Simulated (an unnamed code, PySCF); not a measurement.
Gas-phase reaction in SMILES: [CH3][Ge]([CH3])([CH3])[F] [fluoro(trimethyl)germane] → [CH3] (CH3) + [CH3][Ge]([CH3])[F] (the C-Ge bond at the site shown breaks; other sites are not compared here)
Structures are relaxed separately at B3LYP-D3(BJ)/def2-TZVP in the unnamed code.

Quantity: bond dissociation energy (enthalpy at 298 K, with B3LYP-D3(BJ) rigid-rotor harmonic-oscillator terms from PySCF), in kJ/mol. Correlated levels leave the core frozen unless marked. UHF or UKS for open shells. No spin-orbit coupling. Frozen are the shells of the preceding noble gas and the d and f shells that filled before the atom's block. No relativistic terms. CBS marks a two-point X^-3 extrapolation of the correlation energy; Hartree-Fock from the larger set.

CCSD(T)/CBS(cc-pVTZ,cc-pVQZ) (unnamed code) gives 350.1 kJ/mol.

Another calculation gave 302.6 kJ/mol. Which level was it?
A. B2GP-PLYP/def2-TZVPD (unnamed code)
B. PBE-QIDH/def2-TZVPD (unnamed code)
C. BHLYP/def2-TZVPD (unnamed code)
D. revPBE/def2-TZVPD (unnamed code)

D, revPBE/def2-TZVPD (unnamed code). The others give 334.2 (B2GP-PLYP), 345.7 (PBE-QIDH), 317.2 (BHLYP) kJ/mol.
